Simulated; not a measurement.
# What SiPb2 (model cell, started as cuprite) distorts into, part 2 of 3

Aim: this structure of SiPb2 (model cell, started as cuprite) is to be tested for unstable modes, and one is followed downhill.

DFT PBE, scalar-relativistic, plane waves, PAW.

So far, highest frequency on the path or at a solved wavevector (cm⁻¹): step 2 (response at finite wavevector) 262. Also lowest frequency on the path (cm⁻¹): step 2 -67.9.

The structure was built from a prototype and need not be the compound's stable phase.

### 6. Relaxing from the distorted cell

Starting from the lowest point found, all atoms and the cell are let go, so that strain and other modes of the same symmetry can join in.

Contents of input.yaml:

```yaml
crystal:
  lattice:
    - [6.1481006399, 0.0, 0.0]
    - [0.0, 6.1481006399, 0.0]
    - [0.0, 0.0, 6.1481006399]
  atoms:
    - { symbol: Si, position: [0.0563442568, 0.0563442568, -0.0563442568] }
    - { symbol: Si, position: [0.5563442568, 0.5563442568, 0.4436557432] }
    - { symbol: Pb, position: [0.2461813985, 0.2461813985, 0.2993897083] }
    - { symbol: Pb, position: [0.7917525054, 0.7917525054, 0.2082474946] }
    - { symbol: Pb, position: [0.7006102917, 0.2461813985, 0.7538186015] }
    - { symbol: Pb, position: [0.2461813985, 0.7006102917, 0.7538186015] }
kpoints:
  mp_grid: { grid: [6, 6, 6] }
hamiltonian:
  xc: pbe
scf:
  occupations: { method: methfessel_paxton, width: 0.2 }
output:
  forces: true
  stress: true
  eigenvalues: true
relax:
  adjacent_minimum: "off"
  f_tol: 0.002
  max_steps: 120
  cell: { stress_tol: 0.03 }
```

Command:

```bash
> dft run input.yaml --threads 8 --pin off --max-ram 14336MiB --backend cpu --events-out ev --progress --plain --runs-dir out
```

Numbers of over 12 decimals in the logs are rounded to 6 here.

The log of the run:

```text
[...]
Crystal: 6 atoms, lattice volume = 232.393 Å³
Basis set: ecut = 420 eV, 4553 PW (Γ), exchange–correlation on 90×90×90 points (8 copies of the dense FFT grid, shifted against one another)
Bands: 39, of which v1, the nominal top of the filled ones, is band 32 counted from 1 (31 counted from 0)
Symmetry: 6 space group operations
[...]
k-points: 32 of 216 (time reversal used)
[...]
SCF iter   1: F=—  HF=-48892.832160 eV  |F-HF|=—  |Δ(HF+E_count)|=         —  Δρ=1.94e-3  dr2=1.86e-2  ethr=1.77e-3  ⟨swp⟩=9.1  Hψ=5835  notcnv=0
[...]
SCF iter   7: F=-48892.834213 eV  HF=-48892.834213 eV  |F-HF|=7.25e-9  |Δ(HF+E_count)|=   9.36e-9  S|Δr|=    0.00e0  Δρ=4.32e-6  dr2=9.04e-8  ethr=1.56e-10  ⟨swp⟩=9.1  Hψ=6882  notcnv=0
SCF 1 converged in 7 iterations: F = -48892.834213 eV  dr2 = 9.04e-8
[...]
relax step   1: F+E_penalty+E_count = -48892.83421282 eV  Δ(F+E_penalty+E_count) = +0.000e0 eV  max|allowed force component| = 7.009e-1 eV/Å  Δτ_max = 0.0000 Å  P = -1.564 GPa  Ω = 232.393 Å³  (7 SCF iters, dr2 threshold 1.00e-7 eV, accepted)
Crystal: 6 atoms, lattice volume = 216.302 Å³
Basis set: ecut = 420 eV, 4205 PW (Γ), exchange–correlation on 90×90×90 points (8 copies of the dense FFT grid, shifted against one another)
[...]
SCF iter   7: F=-48893.226103 eV  HF=-48893.226103 eV  |F-HF|=5.37e-8  |Δ(HF+E_count)|=   5.09e-7  S|Δr|=    0.00e0  Δρ=6.12e-6  dr2=1.60e-7  ethr=9.37e-10  ⟨swp⟩=8.8  Hψ=5976  notcnv=0
SCF 2 converged in 7 iterations: F = -48893.226103 eV  dr2 = 1.60e-7
relax step   2: F+E_penalty+E_count = -48893.22610311 eV  Δ(F+E_penalty+E_count) = -3.919e-1 eV  max|allowed force component| = 5.177e-1 eV/Å  Δτ_max = 0.1948 Å  P = -0.853 GPa  Ω = 216.302 Å³  energy of the carried Pulay correction = +1.561e-3 eV  (7 SCF iters, dr2 threshold 6.00e-7 eV, accepted)
Crystal: 6 atoms, lattice volume = 204.602 Å³
Basis set: ecut = 420 eV, 3941 PW (Γ), exchange–correlation on 90×90×90 points (8 copies of the dense FFT grid, shifted against one another)
[...]
SCF iter   7: F=-48893.525742 eV  HF=-48893.525742 eV  |F-HF|=4.75e-8  |Δ(HF+E_count)|=   3.83e-7  S|Δr|=    0.00e0  Δρ=5.25e-6  dr2=1.11e-7  ethr=9.37e-10  ⟨swp⟩=8.2  Hψ=5477  notcnv=0
SCF 3 converged in 7 iterations: F = -48893.525742 eV  dr2 = 1.11e-7
[...]
relax step   3: F+E_penalty+E_count = -48893.52574161 eV  Δ(F+E_penalty+E_count) = -2.996e-1 eV  max|allowed force component| = 4.859e-1 eV/Å  Δτ_max = 0.1947 Å  P = -0.306 GPa  Ω = 204.602 Å³  energy of the carried Pulay correction = +2.769e-3 eV  (7 SCF iters, dr2 threshold 6.00e-7 eV, accepted)
[... from here on, the SCF cycles and remarks between the steps are left out ...]
relax step   4: F+E_penalty+E_count = -48893.74176967 eV  Δ(F+E_penalty+E_count) = -2.160e-1 eV  max|allowed force component| = 4.835e-1 eV/Å  Δτ_max = 0.1948 Å  P = -0.220 GPa  Ω = 199.223 Å³  energy of the carried Pulay correction = +3.346e-3 eV  (6 SCF iters, dr2 threshold 6.00e-7 eV, accepted)
relax step   5: F+E_penalty+E_count = -48893.93268454 eV  Δ(F+E_penalty+E_count) = -1.909e-1 eV  max|allowed force component| = 3.978e-1 eV/Å  Δτ_max = 0.1923 Å  P = -0.333 GPa  Ω = 196.495 Å³  energy of the carried Pulay correction = +3.645e-3 eV  (6 SCF iters, dr2 threshold 6.00e-7 eV, accepted)
relax step   6: F+E_penalty+E_count = -48894.07350797 eV  Δ(F+E_penalty+E_count) = -1.408e-1 eV  max|allowed force component| = 1.860e-1 eV/Å  Δτ_max = 0.1950 Å  P = -0.244 GPa  Ω = 193.132 Å³  energy of the carried Pulay correction = +4.018e-3 eV  (6 SCF iters, dr2 threshold 6.00e-7 eV, accepted)
relax step   7: F+E_penalty+E_count = -48894.23467265 eV  Δ(F+E_penalty+E_count) = -1.612e-1 eV  max|allowed force component| = 1.363e-1 eV/Å  Δτ_max = 0.2000 Å  P = -0.370 GPa  Ω = 189.176 Å³  energy of the carried Pulay correction = +4.464e-3 eV  (7 SCF iters, dr2 threshold 6.00e-7 eV, accepted)
relax step   8: F+E_penalty+E_count = -48894.35527077 eV  Δ(F+E_penalty+E_count) = -1.206e-1 eV  max|allowed force component| = 4.543e-2 eV/Å  Δτ_max = 0.2000 Å  P = +0.313 GPa  Ω = 181.234 Å³  energy of the carried Pulay correction = +5.387e-3 eV  (6 SCF iters, dr2 threshold 6.00e-7 eV, accepted)
relax step   9: F+E_penalty+E_count = -48894.41562465 eV  Δ(F+E_penalty+E_count) = -6.035e-2 eV  max|allowed force component| = 1.090e-1 eV/Å  Δτ_max = 0.1825 Å  P = +0.002 GPa  Ω = 181.671 Å³  energy of the carried Pulay correction = +5.335e-3 eV  (6 SCF iters, dr2 threshold 6.00e-7 eV, accepted)
relax step  10: F+E_penalty+E_count = -48894.44815342 eV  Δ(F+E_penalty+E_count) = -3.253e-2 eV  max|allowed force component| = 3.058e-1 eV/Å  Δτ_max = 0.1053 Å  P = +0.821 GPa  Ω = 176.949 Å³  energy of the carried Pulay correction = +5.899e-3 eV  (6 SCF iters, dr2 threshold 6.00e-7 eV, accepted)
relax step  11: F+E_penalty+E_count = -48894.44215558 eV  Δ(F+E_penalty+E_count) = +5.998e-3 eV  max|allowed force component| = 1.786e-1 eV/Å  Δτ_max = 0.0836 Å  P = +0.114 GPa  Ω = 177.246 Å³  energy of the carried Pulay correction = +5.863e-3 eV  (6 SCF iters, dr2 threshold 6.00e-7 eV, rejected (line search))
relax step  12: F+E_penalty+E_count = -48894.45593220 eV  Δ(F+E_penalty+E_count) = -7.779e-3 eV  max|allowed force component| = 1.378e-1 eV/Å  Δτ_max = 0.0920 Å  P = -0.883 GPa  Ω = 183.014 Å³  energy of the carried Pulay correction = +5.177e-3 eV  (10 SCF iters, accepted)
relax step  13: F+E_penalty+E_count = -48894.48422095 eV  Δ(F+E_penalty+E_count) = -2.829e-2 eV  max|allowed force component| = 1.255e-2 eV/Å  Δτ_max = 0.0630 Å  P = +0.107 GPa  Ω = 179.190 Å³  energy of the carried Pulay correction = +5.630e-3 eV  (6 SCF iters, dr2 threshold 6.00e-7 eV, accepted)
relax step  14: F+E_penalty+E_count = -48894.48509515 eV  Δ(F+E_penalty+E_count) = -8.742e-4 eV  max|allowed force component| = 5.202e-3 eV/Å  Δτ_max = 0.0322 Å  P = -0.068 GPa  Ω = 180.634 Å³  energy of the carried Pulay correction = +5.458e-3 eV  (6 SCF iters, dr2 threshold 7.13e-8 eV, accepted)
relax step  15: F+E_penalty+E_count = -48894.48525955 eV  Δ(F+E_penalty+E_count) = -1.644e-4 eV  max|allowed force component| = 3.552e-4 eV/Å  Δτ_max = 0.0021 Å  P = -0.002 GPa  Ω = 180.220 Å³  energy of the carried Pulay correction = +5.507e-3 eV  (5 SCF iters, dr2 threshold 1.41e-8 eV, accepted)
relax step  16: F+E_penalty+E_count = -48894.48670007 eV  Δ(F+E_penalty+E_count) = -1.441e-3 eV  max|allowed force component| = 2.847e-4 eV/Å  Δτ_max = 0.0000 Å  P = +0.019 GPa  Ω = 180.220 Å³  stress off target by 9.10e-2 GPa  SCF on the basis re-selected at this cell (its energy is not comparable with the rows above)  (6 SCF iters)
relax step  17: F+E_penalty+E_count = -48894.48691558 eV  Δ(F+E_penalty+E_count) = -2.155e-4 eV  max|allowed force component| = 7.435e-4 eV/Å  Δτ_max = 0.0077 Å  P = +0.009 GPa  Ω = 180.323 Å³  energy of the carried Pulay correction = -1.154e-5 eV  (5 SCF iters, dr2 threshold 2.07e-8 eV, accepted)
relax step  18: F+E_penalty+E_count = -48894.48692782 eV  Δ(F+E_penalty+E_count) = -1.224e-5 eV  max|allowed force component| = 4.990e-4 eV/Å  Δτ_max = 0.0036 Å  P = +0.001 GPa  Ω = 180.397 Å³  energy of the carried Pulay correction = -2.004e-5 eV  (8 SCF iters, accepted)
[...]
SCF iter   4: F=-48894.486949 eV  HF=-48894.486949 eV  |F-HF|=2.18e-11  |Δ(HF+E_count)|=   2.53e-9  S|Δr|=    0.00e0  Δρ=7.32e-8  dr2=7.47e-12  ethr=1.00e-12  ⟨swp⟩=9.1  Hψ=6804  notcnv=0
SCF 19 converged in 4 iterations: F = -48894.486949 eV  dr2 = 7.47e-12
relax step  19: F+E_penalty+E_count = -48894.48694884 eV  Δ(F+E_penalty+E_count) = -2.102e-5 eV  max|allowed force component| = 4.988e-4 eV/Å  Δτ_max = 0.0000 Å  P = +0.001 GPa  Ω = 180.397 Å³  stress off target by 2.24e-3 GPa  SCF on the basis re-selected at this cell (its energy is not comparable with the rows above)  (4 SCF iters)
[...]
SCF converged after 4 iterations
[...]
Free energy (F): -48894.486949 eV
[...]
Internal energy: -48894.494447 eV  (E = F + TS)
E sigma→0 (E₀):  -48894.488823 eV
Entropy (-TS):   0.007498 eV (1.250 meV/atom)
Fermi energy:    8.227474 eV
[...]
--- Forces (eV/Å), atoms counted from 1 ---
  atom   1  Si     0.00024234     0.00024234    -0.00024234
  atom   2  Si     0.00008720     0.00008720    -0.00008720
  atom   3  Pb     0.00002167     0.00002167     0.00049882
  atom   4  Pb     0.00012594     0.00012594    -0.00012594
  atom   5  Pb    -0.00049882     0.00002167    -0.00002167
  atom   6  Pb     0.00002167    -0.00049882    -0.00002167
  max |Σ_I F_I| component: 4.82e-10 eV/Å
--- Stress (GPa, compression-positive) ---
        0.001262       0.000488      -0.000488
        0.000488       0.001262      -0.000488
       -0.000488      -0.000488       0.001262
  P = ⅓ Tr σ = 0.0013 GPa (0.013 kbar)
--- Band table (eV; the first three rows and the last of 32) ---
  k-point 0: bands = [... 28 lower, 4.8006, 6.9930, 6.9930, 7.0084, 8.4550, 8.4550, 8.9975, 10.1675, ... 3 higher]
  k-point 1: bands = [... 28 lower, 5.5220, 6.7829, 6.8008, 7.2564, 8.3623, 8.4521, 9.2340, 10.3366, ... 3 higher]
  k-point 2: bands = [... 28 lower, 6.4461, 6.6307, 7.0069, 7.2888, 7.9751, 8.8482, 9.8803, 10.5703, ... 3 higher]
  k-point 31: bands = [... 28 lower, 6.9390, 8.3824, 8.7802, 8.7802, 9.4969, 9.4969, 10.7905, 10.7905, ... 3 higher]
--- Relaxed structure (17 steps of the walk, 16 accepted, 2 SCFs on fresh bases) ---
  F+E_penalty+E_count = -48894.48694884 eV   max|allowed force component| = 4.988e-4 eV/Å   (the final SCF, on the basis selected at the relaxed cell)
  cell:  # Å, volume = 180.3971 Å³
    - [5.724798, 0.675660, -0.675660]
    - [0.675660, 5.724798, -0.675660]
    - [-0.675660, -0.675660, 5.724798]
  atoms:
    - { symbol: Si, position: [0.204024, 0.204024, -0.204024] }
    - { symbol: Si, position: [0.529263, 0.529263, 0.470737] }
    - { symbol: Pb, position: [0.202623, 0.202623, 0.297775] }
    - { symbol: Pb, position: [0.756657, 0.756657, 0.243343] }
    - { symbol: Pb, position: [0.702225, 0.202623, 0.797377] }
    - { symbol: Pb, position: [0.202623, 0.702225, 0.797377] }
```

Elapsed: 2.1 min, on 8 threads of Arm Neoverse N1, shared host; peak memory 0.96 GiB.

Step by step:

| step | energy less that of the first step (eV) | largest force component (eV/Å) | pressure (GPa) | volume (Å³) |
| --- | --- | --- | --- | --- |
| 1 | 0.0000 | 0.7009 | -1.56 | 232.39 |
| 2 | -0.3919 | 0.5177 | -0.85 | 216.30 |
| 3 | -0.6915 | 0.4859 | -0.31 | 204.60 |
| 4 | -0.9076 | 0.4835 | -0.22 | 199.22 |
| 5 | -1.0985 | 0.3978 | -0.33 | 196.50 |
| 6 | -1.2393 | 0.1860 | -0.24 | 193.13 |
| 7 | -1.4005 | 0.1363 | -0.37 | 189.18 |
| 8 | -1.5211 | 0.0454 | 0.31 | 181.23 |
| 9 | -1.5814 | 0.1090 | 0.00 | 181.67 |
| 10 | -1.6139 | 0.3058 | 0.82 | 176.95 |
| 11 | -1.6079 | 0.1786 | 0.11 | 177.25 |
| 12 | -1.6217 | 0.1378 | -0.88 | 183.01 |
| 13 | -1.6500 | 0.0126 | 0.11 | 179.19 |
| 14 | -1.6509 | 0.0052 | -0.07 | 180.63 |
| 15 | -1.6510 | 0.0004 | 0.00 | 180.22 |
| 16* | -1.6525 | 0.0003 | 0.02 | 180.22 |
| 17 | -1.6527 | 0.0007 | 0.01 | 180.32 |
| 18 | -1.6527 | 0.0005 | 0.00 | 180.40 |
| 19* | -1.6527 | 0.0005 | 0.00 | 180.40 |

Relaxation steps marked * repeat the geometry before them on a plane-wave basis chosen anew for their cell, so energy and pressure can jump there. Relaxation step 11 was tried and not accepted.

The run keeps the 6 symmetry operations that it works with, so distortions that break them were not tested.

| cell as run | before | after | change |
| --- | --- | --- | --- |
| a (Å) | 6.148 | 5.804 | -5.6 % |
| b (Å) | 6.148 | 5.804 | -5.6 % |
| c (Å) | 6.148 | 5.804 | -5.6 % |
| α (°) | 90.00 | 104.08 | +15.6 % |
| β (°) | 90.00 | 104.08 | +15.6 % |
| γ (°) | 90.00 | 75.92 | -15.6 % |
| volume (Å³/atom) | 38.73 | 30.07 | -22.4 % |

The atoms that moved most (Å, as changes of fractional coordinates times the final cell):

| atom | dx | dy | dz | length |
| --- | --- | --- | --- | --- |
| Si1 | 1.045 | 1.045 | -1.045 | 1.810 |
| Pb4 | -0.248 | -0.248 | 0.248 | 0.430 |
| Pb3 | -0.278 | -0.278 | 0.050 | 0.396 |
| Pb5 | -0.050 | -0.278 | 0.278 | 0.396 |
| Pb6 | -0.278 | -0.050 | 0.278 | 0.396 |
| Si2 | -0.192 | -0.192 | 0.192 | 0.332 |

This step gave:

```yaml
pressure: 0.001262 GPa
volume_per_atom: 30.07 Å³
```

The distorted start has space group R3m; the relaxation ends in R3m.

### 7. The new phase in its own primitive cell

The relaxed structure is symmetrised, reduced to its primitive cell and relaxed tightly, as its phonons need.

input.yaml, the sections that differ from step 6:

```yaml
crystal:
  lattice:
    - [3.5702795995, 2.0613018878, 4.0853987691]
    - [-3.5702795995, 2.0613018878, 4.0853987691]
    - [0.0, -4.1226037757, 4.0853987691]
  atoms:
    - { symbol: Si, position: [0.2040236372, 0.2040236372, 0.2040236372] }
    - { symbol: Si, position: [0.5292626252, 0.5292626252, 0.5292626252] }
    - { symbol: Pb, position: [0.2026225032, 0.7022253567, 0.2026225032] }
    - { symbol: Pb, position: [0.7566574823, 0.7566574823, 0.7566574823] }
    - { symbol: Pb, position: [0.7022253567, 0.2026225032, 0.2026225032] }
    - { symbol: Pb, position: [0.2026225032, 0.2026225032, 0.7022253567] }
relax:
  adjacent_minimum: "off"
  f_tol: 0.001
  max_steps: 60
  cell: { stress_tol: 0.01 }
# kpoints, hamiltonian, scf, output: as in step 6
```

The log of the run:

```text
[...]
Crystal: 6 atoms, lattice volume = 180.397 Å³
Basis set: ecut = 420 eV, 3517 PW (Γ), exchange–correlation on 80×80×80 points (8 copies of the dense FFT grid, shifted against one another)
Bands: 39, of which v1, the nominal top of the filled ones, is band 32 counted from 1 (31 counted from 0)
Symmetry: 6 space group operations
[...]
k-points: 32 of 216 (time reversal used)
[...]
- [-3.570280, 2.061302, 4.085399]
    - [0.0, -4.122604, 4.085399]
  atoms:
    - { symbol: Si, position: [0.2040236372, 0.2040236372, 0.204024] }
    - { symbol: Si, position: [0.529263, 0.529263, 0.5292626252] }
    - { symbol: Pb, position: [0.202623, 0.702225, 0.202623] }
    - { symbol: Pb, position: [0.7566574823, 0.7566574823, 0.7566574823] }
    - { symbol: Pb, position: [0.702225, 0.202623, 0.202623] }
    - { symbol: Pb, position: [0.202623, 0.202623, 0.702225] }
[key lines of the parts left out:]
SCF converged after 6 iterations
Free energy (F): -48894.486949 eV
Fermi energy:    8.227474 eV
P = ⅓ Tr σ = 0.0013 GPa (0.013 kbar)
```

It took 12 s on 8 threads; peak memory 0.72 GiB; 88 s of CPU time.

Little changed from the start: no atom moved by 0.005 Å and no cell edge by 0.1 %.

The largest force component left is 0.42 meV/Å and the pressure is 0.001 GPa, within the tolerances set. The cell now holds 30.07 Å³/atom.

(Continued in part 3 of 3.)

[Logs are printed without paths, hosts, clocks, repeated set-up lines and the standing remarks that a program may print on its own settings, such as how far it seeks lower states.]

[Hosts, paths, dates, database ids (printed as entryN), source tags and the programs' standing remarks are cut or masked in the printed files.]
